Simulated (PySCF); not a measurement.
Homolysis of single bonds, series silaethenyl-X. Isolated molecules, 0 K electronic values unless said otherwise. One relaxed conformer stands for each flexible species; it need not be the lowest. Strings in code marks are SMILES.

All values below come from PBE-D3(BJ)/def2-TZVP // PBE0-D3(BJ)/def2-TZVP in PySCF. 

A: radical fragment (`C[C]=O`)
B: radical fragment (`[CH3]`)
C: radical fragment (`[CH]=C`)
D: radical fragment (`[SH]`)
E: radical fragment (`[CH]=O`)
F: whole molecule (`C=[SiH][SiH3]`)

### Question
Which member has the lowest dipole moment?

### Answer
B (0.00 D); next is F (0.58 D).
